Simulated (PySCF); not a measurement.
C2H9NOSi2. Atoms are numbered in the order given.

```xyz
15

N      2.2606    -0.3915     0.9119
Si     1.0981     0.0343    -0.2780
O      0.0753    -1.2290    -0.7461
C     -1.3127    -1.0253    -0.8739
C     -1.8781    -0.1337     0.2410
Si    -0.6987     1.3480     0.4536
H      1.9742    -0.6643     1.8449
H      3.1181    -0.8589     0.6398
H      1.8857     0.4921    -1.4593
H     -1.7981    -2.0155    -0.8604
H     -1.5444    -0.5744    -1.8590
H     -1.8787    -0.6905     1.1941
H     -2.9199     0.1519     0.0272
H     -0.6615     1.8541     1.8597
H     -1.0485     2.4789    -0.4627
```
Charge 0, spin multiplicity 1.

Coordinates come from a PBE0-D3(BJ)/def2-SVP optimisation. The structure was generated by enumeration; whether it is a known compound was not checked. The values are those of a single conformer.

Computed with TDA-PBE/def2-SVPD in PySCF.

Vertical excitations. The molecule is in vacuum.

```csv
state,energy (eV),λ (nm),f,main pairs
S1,5.37,231,0.013,HOMO→LUMO 95 %
S2,5.62,221,0.010,HOMO→LUMO+1 86 %
S3,5.84,212,0.018,HOMO−1→LUMO 86 %
S4,6.03,206,0.015,HOMO−1→LUMO+1 78 %
S5,6.05,205,0.015,HOMO−2→LUMO 79 %
S6,6.22,199,0.000,"HOMO→LUMO+2 71 %, HOMO−2→LUMO+1 19 %"
T1,4.95,251,0,HOMO→LUMO 96 %
T2,5.28,235,0,HOMO→LUMO+1 95 %
```
Triplets are in the Tamm–Dancoff approximation.
